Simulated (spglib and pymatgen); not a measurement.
Given:

```xyz
40
Lattice="6.9212 0.0000 0.0000 -1.6799 7.4484 0.0000 -1.9251 -2.0857 8.5628" Properties=species:S:1:pos:R:3 pbc="T T T"
Na    -0.1680     2.2304     1.5858
Na     3.4842     3.1323     6.9770
Mn     5.0658     0.1133     3.3421
Mn    -1.7495     5.2494     5.2208
Mn     1.6446     0.1344     3.4388
Mn     1.6716     5.2283     5.1240
Si    -0.1189     2.2258     5.2833
Si     3.4351     3.1369     3.2796
Si     1.7859     0.2778     6.7124
Si     1.5303     5.0849     1.8504
Si     4.8783     0.3177     6.6156
Si    -1.5621     5.0450     1.9472
B     -0.1498    -1.0705     8.2786
B      3.4660     6.4332     0.2843
H      4.4726     0.8483     0.7159
H     -1.1564     4.5144     7.8470
H      2.3812     1.3909     1.5644
H      0.9350     3.9718     6.9984
O      1.6230     6.1086     3.1186
O      1.6932    -0.7459     5.4443
O     -0.1029     1.3989     3.8738
O      3.4191     3.9637     4.6890
O      1.1347    -0.3660     8.0525
O      2.1816     5.7287     0.5103
O      4.9858    -0.7301     5.3766
O     -1.6696     6.0928     3.1862
O     -1.2921    -0.2357     7.9335
O      4.6084     5.5984     0.6294
O      3.3705     1.5180     3.3883
O     -0.0543     3.8447     5.1745
O     -1.4908     1.8103     6.1481
O      4.8070     3.5524     2.4147
O      3.3422     0.6625     7.0960
O     -0.0259     4.7002     1.4668
O      1.1487     1.7367     6.2577
O      2.1675     3.6260     2.3051
O      5.2005     0.2736     1.0661
O     -1.8843     5.0891     7.4968
O      1.7189     0.7650     1.1954
O      1.5973     4.5977     7.3675
```

Task: Determine the space group and list the independent atoms.

Result: Triclinic, point group -1, Pearson symbol aP40; the primitive cell holds 40 atoms. Sites, in one of the equivalent choices of origin:

Space group P-1 (No. 2); a = 6.9212 Å, b = 7.6355 Å, c = 9.0210 Å, α = 100.29°, β = 102.32°, γ = 102.71°

```
atom  site  symmetry       x       y       z
----  ----  --------  ------  ------  ------
Na      2i         1  0.1125  0.3513  0.1852
Mn      2i         1  0.8707  0.1245  0.3903
Mn      2i         1  0.3810  0.1305  0.4016
Si      2i         1  0.2689  0.4716  0.6170
Si      2i         1  0.4616  0.7432  0.2161
Si      2i         1  0.0174  0.7410  0.2274
B       2i         1  0.2781  0.1270  0.9668
H       2i         1  0.7028  0.1373  0.0836
H       2i         1  0.4526  0.2379  0.1827
O       2i         1  0.4404  0.0779  0.6358
O       2i         1  0.1873  0.3145  0.4524
O       2i         1  0.5225  0.7858  0.0596
O       2i         1  0.0861  0.9222  0.3721
O       2i         1  0.1263  0.2278  0.9265
O       2i         1  0.6734  0.3146  0.3957
O       2i         1  0.0921  0.4441  0.7180
O       2i         1  0.2087  0.6790  0.1713
O       2i         1  0.5245  0.5622  0.2692
O       2i         1  0.8034  0.0716  0.1245
O       2i         1  0.3216  0.1418  0.1396
```

The structure is the DFT-relaxed one (GGA, GGA+U or r2SCAN) of Materials Project entry mp-1197081. (spglib and pymatgen; tolerance 0.01 Å.)
